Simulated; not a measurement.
# Fermi-contact shifts in Li2CrF6

Wanted: contact shifts and dipolar anisotropies of 7Li and 19F in paramagnetic Li2CrF6 at 320 K.

Method: DFT, PBEsol+U, plane-wave PAW, default files (PAW set soft_2), collinear spin, scalar-relativistic.

## (1) The structure

The structure is monoclinic, space group P2_1/c (No. 14). The conventional cell has a = 4.587 Å, b = 4.584 Å, c = 9.993 Å, α = 90.00°, β = 117.27°, γ = 90.00°. Nearest to Cr lie 6 F at 1.82 to 1.85 Å. Nearest to F lie 1 Cr at 1.82 Å and 2 Li at 2.04 to 2.06 Å. Nearest to F lie 1 Cr at 1.83 Å and 2 Li at 2.00 to 2.06 Å. F has 1 Cr at 1.85 Å and 2 Li at 1.99 to 2.03 Å nearest. Nearest to Li lie 6 F at 1.99 to 2.06 Å. Farther neighbours and most contacts between anions are not listed.

The cell is an entry of the Crystallography Open Database; it need not be the form that is stable at ambient conditions. The atoms were relaxed beforehand at this level of theory at fixed cell, with all moments parallel.

## (2) Saturated spin state

The hyperfine field is read from the state with all Cr moments parallel, which stands for the saturated paramagnet. A Hubbard U holds the open shell closer to the ion than the plain functional does, which changes how much spin reaches the ligands.

The input, input.yaml:

```yaml
crystal:
  lattice:
    - [4.587, 0.0, 0.0]
    - [0.0, 4.584, 0.0]
    - [-4.5786348379, 0.0, 8.882350591]
  atoms:
    - { symbol: Cr, position: [0.0, 0.5, 0.5], spin: 2.0 }
    - { symbol: Cr, position: [0.0, 0.0, 0.0], spin: 2.0 }
    - { symbol: F, position: [0.2784491093, 0.2186150937, 0.4995415193] }
    - { symbol: F, position: [0.7215508907, 0.7186150937, 0.0004584807] }
    - { symbol: F, position: [0.7215508907, 0.7813849063, 0.5004584807] }
    - { symbol: F, position: [0.2784491093, 0.2813849063, 0.9995415193] }
    - { symbol: F, position: [0.9577890805, 0.3080320413, 0.6511505648] }
    - { symbol: F, position: [0.0422109195, 0.8080320413, 0.8488494352] }
    - { symbol: F, position: [0.0422109195, 0.6919679587, 0.3488494352] }
    - { symbol: F, position: [0.9577890805, 0.1919679587, 0.1511505648] }
    - { symbol: F, position: [0.3471247802, 0.6917979161, 0.6525923356] }
    - { symbol: F, position: [0.6528752198, 0.1917979161, 0.8474076644] }
    - { symbol: F, position: [0.6528752198, 0.3082020839, 0.3474076644] }
    - { symbol: F, position: [0.3471247802, 0.8082020839, 0.1525923356] }
    - { symbol: Li, position: [0.3381868517, 0.5026739783, 0.8339045923] }
    - { symbol: Li, position: [0.6618131483, 0.0026739783, 0.6660954077] }
    - { symbol: Li, position: [0.6618131483, 0.4973260217, 0.1660954077] }
    - { symbol: Li, position: [0.3381868517, 0.9973260217, 0.3339045923] }
magnetization:
  spin_polarized: true
kpoints:
  mp_grid: { grid: [6, 5, 3] }
scf:
  lower_state_search: "off"
  occupations: { method: fermi_dirac, width: 0.02 }
hamiltonian:
  xc: pbesol
  hubbard: [{ species: Cr, l: d, u_eff: 2.5 }]
output:
  efg:
    contact_densities: true
    quadrupole_moments_barn: { Cr: -0.15, Li: -0.0401 }
  forces: false
  write_density: true
  write_potential: true
  elf: true
  volumetric_format: npy
```

The run is started by

```bash
dft run input.yaml --threads 4 --pin off --max-ram 16384MiB --backend cpu --events-out ev --progress --plain --runs-dir out
```

Numbers of over 12 decimals in the logs are rounded to 6 here.

Log:

```text
[a pick of lines, long numbers rounded; other set-up, energy and force rows are left out]
Functional definition: PBEsol
Crystal: 18 atoms, lattice volume = 186.767 Å³
Basis set: ecut = 420 eV, 3709 PW (Γ)
Symmetry: 4 space group operations
Magnetic group: BNS 14.75 (UNI 82), of the structure as read, at distance tolerance 5.7e-5 Å
k-points: 30 of 90
Functional: x = pbesol(κ = 0.804, μ = 0.123457), c = pbesol(β = 0.046)
SCF iter   1: F=—  HF=-17134.559238 eV  |F-HF|=—  |Δ(HF+E_count)|=         —  Δρ=1.26e-1 (↑1.26e-1 ↓1.10e-1)  dr2=1.15e2  dr2_m=4.63e-1  M=4.585 μB ∫|m|=5.296 μB  β_m=1.00  ethr=3.10e-3  ⟨swp⟩=6.0  Hψ=18023  notcnv=0  defer=168
preconditioner: auto → Kerker (q_TF=auto, 2.548 Å⁻¹)  [metal: Δε(μ)=0.002 eV  Ē_g=15.085 eV  σ=0.020 eV  W_gap=0.03  n_scr=54 (ndim 8)  ℏωp=27.2 eV  f_vac=0.004  D(μ)=15.92/eV (n_scr^D=178)]
SCF iter   2: F=—  HF=-17125.875350 eV  |F-HF|=—  |Δ(HF+E_count)|=    8.68e0  Δρ=3.93e-2 (↑3.79e-2 ↓3.93e-2)  dr2=6.92e0  dr2_m=2.93e-1  M=4.000 μB ∫|m|=4.578 μB  β_m=1.00  ethr=3.10e-3  ⟨swp⟩=3.5  Hψ=10579  notcnv=0  defer=743
SCF iter   3: F=—  HF=-17126.082863 eV  |F-HF|=—  |Δ(HF+E_count)|=   2.08e-1  Δρ=2.21e-2 (↑2.21e-2 ↓2.14e-2)  dr2=2.22e0  dr2_m=3.69e-2  M=4.000 μB ∫|m|=4.714 μB  β_m=1.00  ethr=3.10e-3  ⟨swp⟩=2.4  Hψ=9214  notcnv=0  defer=840
SCF iter   4: F=—  HF=-17127.366197 eV  |F-HF|=—  |Δ(HF+E_count)|=    1.28e0  Δρ=2.94e-2 (↑2.94e-2 ↓1.75e-2)  dr2=3.64e0  dr2_m=8.51e-2  M=4.000 μB ∫|m|=4.984 μB  β_m=1.00  ethr=1.79e-3  ⟨swp⟩=3.5  Hψ=9304  notcnv=0  defer=840
SCF iter   5: F=—  HF=-17126.897628 eV  |F-HF|=—  |Δ(HF+E_count)|=   4.69e-1  Δρ=5.08e-3 (↑4.16e-3 ↓5.08e-3)  dr2=1.04e-1  dr2_m=1.17e-2  M=4.000 μB ∫|m|=4.783 μB  β_m=0.30  ethr=1.79e-3  ⟨swp⟩=2.0  Hψ=6182  notcnv=0  defer=840
SCF iter   6: F=—  HF=-17127.060918 eV  |F-HF|=—  |Δ(HF+E_count)|=   1.63e-1  Δρ=9.04e-3 (↑9.04e-3 ↓4.80e-3)  dr2=3.21e-1  dr2_m=2.04e-2  M=4.000 μB ∫|m|=4.668 μB  β_m=0.30  ethr=8.39e-5  ⟨swp⟩=2.8  Hψ=8396  notcnv=0  defer=840
SCF iter   7: F=—  HF=-17127.132885 eV  |F-HF|=—  |Δ(HF+E_count)|=   7.20e-2  Δρ=3.88e-3 (↑3.88e-3 ↓2.82e-3)  dr2=5.05e-2  dr2_m=9.56e-3  M=4.000 μB ∫|m|=4.655 μB  β_m=0.47  ethr=8.39e-5  ⟨swp⟩=2.4  Hψ=8802  notcnv=0  defer=840
SCF iter   8: F=—  HF=-17127.234563 eV  |F-HF|=—  |Δ(HF+E_count)|=   1.02e-1  Δρ=2.96e-3 (↑2.96e-3 ↓1.35e-3)  dr2=2.60e-2  dr2_m=5.27e-3  M=4.000 μB ∫|m|=4.581 μB  β_m=0.54  ethr=4.07e-5  ⟨swp⟩=2.4  Hψ=8321  notcnv=0  defer=840
SCF iter   9: F=—  HF=-17127.256163 eV  |F-HF|=—  |Δ(HF+E_count)|=   2.16e-2  Δρ=1.27e-3 (↑7.76e-4 ↓1.27e-3)  dr2=3.32e-3  dr2_m=1.19e-3  M=4.000 μB ∫|m|=4.522 μB  β_m=0.77  ethr=2.09e-5  ⟨swp⟩=2.4  Hψ=8955  notcnv=0  defer=840
SCF iter  10: F=—  HF=-17127.258284 eV  |F-HF|=—  |Δ(HF+E_count)|=   2.12e-3  Δρ=3.96e-4 (↑3.96e-4 ↓2.82e-4)  dr2=9.07e-4  dr2_m=1.31e-5  M=4.000 μB ∫|m|=4.482 μB  β_m=0.89  ethr=2.68e-6  ⟨swp⟩=2.1  Hψ=7988  notcnv=0  defer=840
[...]
SCF iter  15: F=—  HF=-17127.258654 eV  |F-HF|=—  |Δ(HF+E_count)|=   8.35e-6  Δρ=5.37e-5 (↑5.37e-5 ↓2.33e-5)  dr2=7.87e-6  dr2_m=8.18e-7  M=4.000 μB ∫|m|=4.481 μB  β_m=0.99  ethr=4.71e-9  ⟨swp⟩=2.0  Hψ=7800  notcnv=0  defer=840
SCF iter  16: F=—  HF=-17127.258662 eV  |F-HF|=—  |Δ(HF+E_count)|=   7.53e-6  Δρ=6.43e-5 (↑6.43e-5 ↓4.91e-5)  dr2=2.04e-5  dr2_m=4.58e-7  M=4.000 μB ∫|m|=4.481 μB  β_m=0.83  ethr=4.71e-9  ⟨swp⟩=2.5  Hψ=7877  notcnv=0  defer=840
SCF iter  17: F=—  HF=-17127.258664 eV  |F-HF|=—  |Δ(HF+E_count)|=   2.57e-6  Δρ=3.90e-5 (↑3.90e-5 ↓2.81e-5)  dr2=8.18e-6  dr2_m=1.03e-7  M=4.000 μB ∫|m|=4.481 μB  β_m=0.77  ethr=4.71e-9  ⟨swp⟩=2.0  Hψ=7800  notcnv=0  defer=840
SCF iter  18: F=—  HF=-17127.258664 eV  |F-HF|=—  |Δ(HF+E_count)|=   2.88e-7  Δρ=7.15e-6 (↑7.15e-6 ↓4.57e-6)  dr2=1.00e-7  dr2_m=3.96e-8  M=4.000 μB ∫|m|=4.480 μB  β_m=0.89  ethr=4.71e-9  ⟨swp⟩=2.0  Hψ=7335  notcnv=0  defer=840
iter 19 met the thresholds in force, and the SCF goes on: an eigenvalue changes by 0.24 meV, over its tolerance of 0.07 meV (output.eigenvalues, Limitations)
SCF iter  19: F=-17127.258664 eV  HF=-17127.258664 eV  |F-HF|=5.50e-9  |Δ(HF+E_count)|=   1.40e-7  Δρ=2.23e-6 (↑1.59e-6 ↓2.23e-6)  dr2=2.08e-8  dr2_m=1.78e-9  M=4.000 μB ∫|m|=4.480 μB  β_m=0.87  ethr=8.06e-11  ⟨swp⟩=11.3  Hψ=20019  notcnv=0
iter 20 met the thresholds in force, and the SCF goes on: an eigenvalue changes by 0.24 meV, over its tolerance of 0.07 meV (output.eigenvalues, Limitations)
SCF iter  20: F=-17127.258664 eV  HF=-17127.258664 eV  |F-HF|=6.61e-9  |Δ(HF+E_count)|=   1.18e-8  Δρ=1.62e-6 (↑1.62e-6 ↓7.95e-7)  dr2=1.10e-8  dr2_m=5.07e-10  M=4.000 μB ∫|m|=4.480 μB  β_m=1.00  ethr=1.68e-11  ⟨swp⟩=1.0  Hψ=12960  notcnv=0
SCF iter  21: F=-17127.258664 eV  HF=-17127.258664 eV  |F-HF|=1.94e-7  |Δ(HF+E_count)|=   3.39e-8  Δρ=5.46e-6 (↑5.46e-6 ↓4.35e-6)  dr2=2.02e-7  dr2_m=1.01e-9  M=4.000 μB ∫|m|=4.480 μB  β_m=1.00  ethr=8.86e-12  ⟨swp⟩=2.5  Hψ=8196  notcnv=0  κ⁻¹=1.0e0(r=1)
SCF iter  22: F=-17127.258664 eV  HF=-17127.258664 eV  |F-HF|=2.98e-10  |Δ(HF+E_count)|=   3.22e-8  Δρ=8.28e-7 (↑8.28e-7 ↓3.50e-7)  dr2=1.30e-9  dr2_m=2.54e-10  M=4.000 μB ∫|m|=4.480 μB  ethr=8.86e-12  ⟨swp⟩=1.0  Hψ=13253  notcnv=0
SCF 1 converged in 22 iterations: F = -17127.258664 eV  dr2 = 1.30e-9
SCF converged after 22 iterations
[...]
Free energy (F): -17127.258664 eV
Fermi energy:    3.018199 eV
--- PAW observables at the nuclei: V_zz in 10²¹ V/m², potentials from the cell's mean, atoms counted from 1 ---
  atom   1  Cr V_zz =   -11.468456   η = 0.0807   by run symmetry: allowed   C_q = +41.5959 MHz
            electrostatic potential = -2849.419834 V   contact ρ = 76148.972085 e/Å³   contact ρ_s (e/Å³): all electrons -1.786575, valence +2.341433
  atom   2  Cr V_zz =   -11.468456   η = 0.0807   by run symmetry: allowed   C_q = +41.5959 MHz
            electrostatic potential = -2849.419834 V   contact ρ = 76148.972085 e/Å³   contact ρ_s (e/Å³): all electrons -1.786575, valence +2.341433
  atom   3  F  V_zz =    +9.724045   η = 0.3873   by run symmetry: allowed
            electrostatic potential = -734.333103 V   contact ρ = 3109.722786 e/Å³   contact ρ_s (e/Å³): all electrons -0.011847, valence -0.043804
  atom   4  F  V_zz =    +9.724045   η = 0.3873   by run symmetry: allowed
            electrostatic potential = -734.333103 V   contact ρ = 3109.722786 e/Å³   contact ρ_s (e/Å³): all electrons -0.011847, valence -0.043804
  atom   5  F  V_zz =    +9.724045   η = 0.3873   by run symmetry: allowed
            electrostatic potential = -734.333103 V   contact ρ = 3109.722786 e/Å³   contact ρ_s (e/Å³): all electrons -0.011847, valence -0.043804
  atom   6  F  V_zz =    +9.724045   η = 0.3873   by run symmetry: allowed
            electrostatic potential = -734.333103 V   contact ρ = 3109.722786 e/Å³   contact ρ_s (e/Å³): all electrons -0.011847, valence -0.043804
  atom   7  F  V_zz =    +9.789690   η = 0.0227   by run symmetry: allowed
            electrostatic potential = -734.549188 V   contact ρ = 3109.637543 e/Å³   contact ρ_s (e/Å³): all electrons +0.000579, valence +0.006122
  atom   8  F  V_zz =    +9.789690   η = 0.0227   by run symmetry: allowed
            electrostatic potential = -734.549188 V   contact ρ = 3109.637543 e/Å³   contact ρ_s (e/Å³): all electrons +0.000579, valence +0.006122
  atom   9  F  V_zz =    +9.789690   η = 0.0227   by run symmetry: allowed
            electrostatic potential = -734.549188 V   contact ρ = 3109.637543 e/Å³   contact ρ_s (e/Å³): all electrons +0.000579, valence +0.006122
  atom  10  F  V_zz =    +9.789690   η = 0.0227   by run symmetry: allowed
            electrostatic potential = -734.549188 V   contact ρ = 3109.637543 e/Å³   contact ρ_s (e/Å³): all electrons +0.000579, valence +0.006122
  atom  11  F  V_zz =   +10.150730   η = 0.1610   by run symmetry: allowed
            electrostatic potential = -734.666008 V   contact ρ = 3109.470936 e/Å³   contact ρ_s (e/Å³): all electrons -0.001158, valence +0.019240
  atom  12  F  V_zz =   +10.150730   η = 0.1610   by run symmetry: allowed
            electrostatic potential = -734.666008 V   contact ρ = 3109.470936 e/Å³   contact ρ_s (e/Å³): all electrons -0.001158, valence +0.019240
  atom  13  F  V_zz =   +10.150730   η = 0.1610   by run symmetry: allowed
            electrostatic potential = -734.666008 V   contact ρ = 3109.470936 e/Å³   contact ρ_s (e/Å³): all electrons -0.001158, valence +0.019240
  atom  14  F  V_zz =   +10.150730   η = 0.1610   by run symmetry: allowed
            electrostatic potential = -734.666008 V   contact ρ = 3109.470936 e/Å³   contact ρ_s (e/Å³): all electrons -0.001158, valence +0.019240
  atom  15  Li V_zz =    -0.044537   η = 0.6655   by run symmetry: allowed   C_q = +0.0432 MHz
            electrostatic potential = -166.777928 V   contact ρ = 92.884732 e/Å³   contact ρ_s (e/Å³): all electrons +0.014101, valence +0.014002
  atom  16  Li V_zz =    -0.044537   η = 0.6655   by run symmetry: allowed   C_q = +0.0432 MHz
            electrostatic potential = -166.777928 V   contact ρ = 92.884732 e/Å³   contact ρ_s (e/Å³): all electrons +0.014101, valence +0.014002
  atom  17  Li V_zz =    -0.044537   η = 0.6655   by run symmetry: allowed   C_q = +0.0432 MHz
            electrostatic potential = -166.777928 V   contact ρ = 92.884732 e/Å³   contact ρ_s (e/Å³): all electrons +0.014101, valence +0.014002
  atom  18  Li V_zz =    -0.044537   η = 0.6655   by run symmetry: allowed   C_q = +0.0432 MHz
            electrostatic potential = -166.777928 V   contact ρ = 92.884732 e/Å³   contact ρ_s (e/Å³): all electrons +0.014101, valence +0.014002
--- Band table (eV; the first three rows and the last of 60) ---
  k-point 0 ↑: bands = ["-70.3903", "-70.3902", "-41.9551", "-41.9551", "-41.9137", "-41.9137", "-41.5469", "-41.5466", "-38.9676", "-38.9631", "-38.9604", "-38.9557", "-19.4961", "-19.3731", "-18.7416", "-18.7319", "-18.7052", "-18.7044", "-18.6518", "-18.5767", "-18.5509", "-18.5199", "-18.4509", "-18.4184", "-3.1129", "-3.0917", "-2.4003", "-2.3912", "-2.2802", "-2.1578", "-2.1070", "-1.9216", "-1.8675", "-1.8481" [...]
  k-point 1 ↑: bands = ["-70.3903", "-70.3902", "-41.9551", "-41.9551", "-41.9137", "-41.9137", "-41.5468", "-41.5467", "-38.9666", "-38.9645", "-38.9589", "-38.9567", "-19.4688", "-19.4078", "-18.7389", "-18.7347", "-18.7062", "-18.7061", "-18.6199", "-18.5783", "-18.5441", "-18.5333", "-18.4496", "-18.4329", "-3.1010", "-3.0905", "-2.3045", "-2.2938", "-2.2300", "-2.1465", "-2.0590", "-2.0160", "-2.0047", "-1.9821" [...]
  k-point 2 ↑: bands = ["-70.3902", "-70.3902", "-41.9552", "-41.9552", "-41.9137", "-41.9137", "-41.5468", "-41.5467", "-38.9671", "-38.9635", "-38.9600", "-38.9562", "-19.4396", "-19.3278", "-18.7647", "-18.7484", "-18.7290", "-18.7118", "-18.6931", "-18.5881", "-18.5702", "-18.5043", "-18.4458", "-18.4088", "-2.9532", "-2.9327", "-2.4627", "-2.3808", "-2.3636", "-2.1661", "-2.1004", "-2.0091", "-1.9685", "-1.8961" [...]
  k-point 29 ↓: bands = ["-68.2505", "-68.2505", "-40.1349", "-40.1349", "-39.9976", "-39.9976", "-39.0396", "-39.0394", "-38.9603", "-38.9602", "-38.9519", "-38.9519", "-19.1446", "-19.1423", "-18.8832", "-18.8757", "-18.7649", "-18.7586", "-18.5924", "-18.5848", "-18.5590", "-18.5475", "-18.4496", "-18.4329", "-2.6927", "-2.6908", "-2.1653", "-2.1468", "-2.0191", "-1.9890", "-1.6091", "-1.5930", "-1.4846", "-1.4689 [...]
Occupation matrices written to <dir>
[key lines of the parts left out:]
Magnetization: 4.0000 μB (64.0000 up, 60.0000 down)
```

Elapsed: 33 s, on 4 threads of Arm Neoverse V2, shared host; peak memory 1.2 GiB; 2.1 min of CPU time.

The cell holds 4.00 μB on 2 Cr, so S = 1.00. The contact field is B = (2μ₀/3) μB ρ_s, 7.769 T for 1 e/Å³, and A_iso = γB/(2πS) sums over all ions. The valence part leaves out the polarisation of the shells that the files keep in the core (H has none; for Li and Na most or all inner electrons count as valence):

```csv
site,atom,atoms in cell,links to Cr,field (T),valence part (T),A_iso (MHz)
Li,15,4,5 Cr through links of 99° (2) and 133 to 137° (4),0.110,0.109,1.81
F(1),3,4,bonded to 1 Cr at 1.82 Å,-0.0920,-0.340,-3.69
F(2),7,4,bonded to 1 Cr at 1.83 Å,0.00450,0.0476,0.180
F(3),11,4,bonded to 1 Cr at 1.85 Å,-0.00900,0.149,-0.361
```

Spin density in the bc plane at fractional x = 0.000, with atoms of Cr and F within 0.2 Å of it.

Ten even steps from '_' (0.0 e/Å³) to '@' (2.8 e/Å³), each cell a mean:
```
##==____________________..==
::..________________________
____________________________
____________________________
____________________________
____________________________
____________________________
____________________________
____________________________
____________________________
____________..==--__________
__________..##@@==__________
__________..****::__________
____________::..____________
____________________________
____________________________
____________________________
____________________________
____________________________
____________________________
____________________________
____________________________
--..____________________..==
@@==____________________..##
```
Columns run along b (4.6 Å), rows up along c (10.0 Å). Atoms in or near the plane, at fractional coordinates: Cr at (0.50, 0.50), Cr at (0.00, 0.00), F at (0.31, 0.65), F at (0.81, 0.85), F at (0.69, 0.35), F at (0.19, 0.15).

(Part 1 of 2 ends here.)

[Logs are printed without paths, hosts, clocks, repeated set-up lines and the standing remarks that a program may print on its own settings, such as how far it seeks lower states.]

[Hosts, paths, dates, database ids (printed as entryN), source tags and the programs' standing remarks are cut or masked in the printed files.]
